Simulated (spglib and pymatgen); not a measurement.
**Sn2GeTe3: one structure**

A powder of Sn$_{2}$GeTe$_{3}$ is trigonal.

Simulated powder pattern, Cu Kα, λ = 1.54184 Å (kinematic, ideal powder, no thermal factors, no anomalous dispersion; the 18 strongest lines at most, above 1 %, up to 2θ = 90°):

| 2θ (°) | I/Imax (%) |
|---|---|
| 24.60 | 2.5 |
| 28.39 | 100 |
| 33.86 | 2.5 |
| 40.41 | 36 |
| 40.77 | 38 |
| 49.81 | 6.1 |
| 50.43 | 20 |
| 58.75 | 12 |
| 59.27 | 1.9 |
| 64.13 | 1.3 |
| 66.26 | 15 |
| 66.77 | 17 |
| 73.23 | 5.2 |
| 73.97 | 12 |
| 74.22 | 6.3 |
| 83.05 | 1.2 |
| 87.37 | 3.4 |
| 88.32 | 4.1 |

Task: What lattice and cell parameters give these lines?

Result: Centring P, a = b = 4.426 Å, c = 10.983 Å, α = β = 90.00°, γ = 120.00°. Lines: 24.60° (1 0 -1 1)+(0 1 -1 1), 28.39° (1 0 -1 2)+(0 1 -1 2), 33.86° (0 1 -1 3)+(1 0 -1 3), 40.41° (0 1 -1 4)+(1 0 -1 4), 40.77° (1 1 -2 0), 49.81° (0006), 50.43° (0 2 -2 2)+(2 0 -2 2), 58.75° (2 0 -2 4)+(0 2 -2 4), 59.27° (1 1 -2 5), 64.13° (1 0 -1 7)+(0 1 -1 7), 66.26° (1 1 -2 6), 66.77° (2 1 -3 2)+(1 2 -3 2), 73.23° (1 0 -1 8)+(0 1 -1 8), 73.97° (1 2 -3 4)+(2 1 -3 4), 74.22° (3 0 -3 0), 83.05° (0 1 -1 9)+(1 0 -1 9), 87.37° (0 2 -2 8)+(2 0 -2 8), 88.32° (2 2 -4 0). The structure behind the pattern has space group P-3m1 (No. 164); the lines alone need not fix it.

The structure is the DFT-relaxed one (GGA, GGA+U or r2SCAN) of Materials Project entry mp-1218976. By spglib and pymatgen, symprec 0.01 Å.
